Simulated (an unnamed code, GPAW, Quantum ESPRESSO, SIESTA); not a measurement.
**Ge3Pd (P1, 4 atoms in the cell) computed with different codes at matched settings**

Self-consistent single point.

```yaml
crystal:
  lattice:
    - [4.14202, 0.00000, 0.00000]
    - [0.00000, 4.14202, 0.00000]
    - [0.00000, 0.00000, 4.14202]
  atoms:
    - { symbol: Ge, position: [0.00127, 0.49998, 0.50067] }
    - { symbol: Ge, position: [0.50090, 0.99991, 0.50202] }
    - { symbol: Ge, position: [0.50431, 0.49968, 0.00060] }
    - { symbol: Pd, position: [0.99351, 0.00042, 0.99671] }
```

Shared settings, as the unnamed code writes them: kpoints.mp_grid.grid = 7 7 7; scf.occupations.method = gaussian; scf.occupations.width = 0.02 Ry. Potentials and cutoffs stand in the table.

```csv
code,model,pressure (GPa),largest force (eV/Å),cutoff
GPAW,"PBEsol, GPAW PAW datasets PBEsol (made by gpaw-setup)",-4.60,0.055,600 eV
Quantum ESPRESSO,"PBEsol, PSlibrary PAW (PBE) pseudopotentials",-4.65,0.051,40 Ry
SIESTA,"GGA PBEsol, numerical atomic orbitals DZP, PseudoDojo PBEsol standard norm-conserving potentials (rewritten from UPF to PSML)",-1.17,0.070,grid 300 Ry
unnamed code,"PBEsol, PAW files made with PBE",-4.58,0.048,30.9 Ry
```

Size of the force on each atom (eV/Å): Sizes of forces hide their directions.

```csv
code,Ge1,Ge2,Ge3,Pd4
GPAW,0.055,0.019,0.035,0.018
Quantum ESPRESSO,0.051,0.018,0.034,0.016
SIESTA,0.070,0.029,0.052,0.009
unnamed code,0.048,0.013,0.029,0.025
```

On the unnamed code's run: spin polarisation is off.

The spread over the programs that give each value: pressure within 3.48 GPa; largest force within 0.022 eV/Å.

SIESTA uses small atom-centred bases, whose incompleteness enters pressures, forces and empty levels differently from a plane-wave cutoff. The unnamed code's pressure is given at a fixed set of plane waves, as the other plane-wave codes print theirs; with its correction for the finite basis it is -4.55 GPa. In the pressure, SIESTA (by 3.43) lies more than 1 GPa from the median of the plane-wave programs.

On the base mesh (5 5 5) the same programs gave: the unnamed code pressure -4.65 GPa; Quantum ESPRESSO pressure -4.69 GPa; GPAW pressure -4.68 GPa; SIESTA pressure -1.34 GPa.

The starting cell comes from a database of computed structures (which also holds hypothetical and non-ambient phases and stackings), without a prior relaxation at this level. Its atoms were displaced at random from the sites of space group no. 221.

Left out of this page: CP2K (on another mesh).

Keys are those of the unnamed code.
